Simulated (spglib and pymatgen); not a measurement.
**Rb2Pt(CN)4 structure problem**

```cif
data_C16N16Pt4Rb8
_chemical_formula_sum 'Rb8 Pt4 C16 N16'
_space_group_name_H-M_alt 'Imma'
_space_group_IT_number 74
_space_group_name_Hall '-I 2b 2'
_cell_length_a 7.98143
_cell_length_b 11.35699
_cell_length_c 11.40203
_cell_angle_alpha 90.000
_cell_angle_beta 90.000
_cell_angle_gamma 90.000
loop_
_atom_site_label
_atom_site_type_symbol
_atom_site_symmetry_multiplicity
_atom_site_Wyckoff_symbol
_atom_site_fract_x
_atom_site_fract_y
_atom_site_fract_z
_atom_site_occupancy
Rb1 Rb 4 a 0.00000 0.00000 0.00000 1
Rb2 Rb 4 e 0.00000 0.25000 0.27882 1
Pt1 Pt 4 d 0.25000 0.25000 0.75000 1
C1 C 8 i 0.23442 0.75000 0.07603 1
C2 C 8 g 0.25000 0.57485 0.25000 1
N1 N 8 i 0.22242 0.25000 0.02676 1
N2 N 8 g 0.25000 0.02868 0.25000 1
```

**Question.** List the strongest reflections for Cu Kα radiation (λ = 1.54184 Å).

**Answer.** Simulated powder pattern, Cu Kα, λ = 1.54184 Å (kinematic, ideal powder, no thermal factors, no anomalous dispersion; the 30 strongest lines at most, above 1 %, up to 2θ = 90°):

```csv
2θ (°),I/Imax (%),hkl
11.00,52,(011)
13.54,15,(101)
15.54,35,(002)
15.61,37,(020)
20.72,17,(121)
22.09,59,(022)
24.70,7.9,(013)
24.91,100,(211)
25.97,10,(103)
27.28,21,(202)
27.31,19,(220)
31.38,28,(004)
31.51,31,(040)
33.50,39,(213)
33.56,43,(231)
40.52,21,(233)
42.08,11,(224)
42.15,9.7,(242)
45.07,17,(044)
45.46,12,(400)
46.56,14,(215)
46.70,17,(251)
50.83,10,(062)+(244)
51.10,16,(422)
52.13,9.1,(235)
52.22,10,(253)
56.28,9.6,(404)
56.36,11,(440)
62.31,8.7,(271)
65.94,10,(444)
```

The structure is the DFT-relaxed one (GGA, GGA+U or r2SCAN) of Materials Project entry mp-1192027. By spglib and pymatgen, symprec 0.01 Å.
